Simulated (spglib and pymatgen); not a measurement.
Simulated powder pattern, Cu Kα, λ = 1.54184 Å (kinematic, ideal powder, no thermal factors, no anomalous dispersion; the 14 strongest lines at most, above 1 %, up to 2θ = 90°):

```tsv
2θ (°)	I/Imax (%)
20.05	45
21.00	41
29.12	44
29.15	46
29.33	49
29.36	49
29.41	41
29.59	87
29.67	100
29.70	84
30.18	60
30.27	46
30.49	51
47.65	44
```

Q: Pick the candidate that matches the pattern.
A) Pr4V5(Si2O11)2, C2/m (No. 12), a = 13.5737 Å, b = 5.7108 Å, c = 11.1842 Å, α = γ = 90.00°, β = 100.46°
B) LiV(SiO3)2, P2₁/c (No. 14), a = 9.4061 Å, b = 8.7585 Å, c = 5.3676 Å, α = γ = 90.00°, β = 102.82°
C) V2SiPb5O12, Pm (No. 6), a = 10.1702 Å, b = 7.4616 Å, c = 10.1992 Å, α = γ = 90.00°, β = 119.42°
D) MnVPbO5, Pnma (No. 62), a = 7.8251 Å, b = 6.0675 Å, c = 9.3914 Å, α = β = γ = 90.00°

A: C, V2SiPb5O12, Pm (No. 6), a = 10.1702 Å, b = 7.4616 Å, c = 10.1992 Å, α = γ = 90.00°, β = 119.42°

Other candidates: LiV(SiO3)2, DFT-relaxed, Materials Project mp-559840; Pr4V5(Si2O11)2, DFT-relaxed, Materials Project mp-17712; MnVPbO5, DFT-relaxed, Materials Project mp-818571.

Coordinates from mp-1217159 of the Materials Project (computed, not measured). Analysis: spglib and pymatgen, 0.01 Å.
